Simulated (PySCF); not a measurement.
Level of theory: PySCF with TPSSh-D3(BJ)/def2-TZVP // PBE-D3(BJ)/def2-SVP. Isolated molecules, 0 K electronic values unless said otherwise. 

Reference species: [Mo(Cl)5(CH3)] (neutral, multiplicity 1).

The dipole moment is 2.02 D and the coordination number is 6. The mean distance from the central atom to its bonded neighbours is 2.294 Å.

After one change: the dipole moment decreases by 0.24 D; the coordination number hardly moves; the mean distance from the central atom to its bonded neighbours drops by 0.108 Å.

Problem. What was changed between the two runs? The new species is one of these.
A) [Mo(Cl)(CH3)5]
B) [Mo(Cl)3(CH3)3]
C) [Mo(Cl)2(CH3)4]
D) [Mo(Cl)6]

Solution. A, [Mo(Cl)(CH3)5]
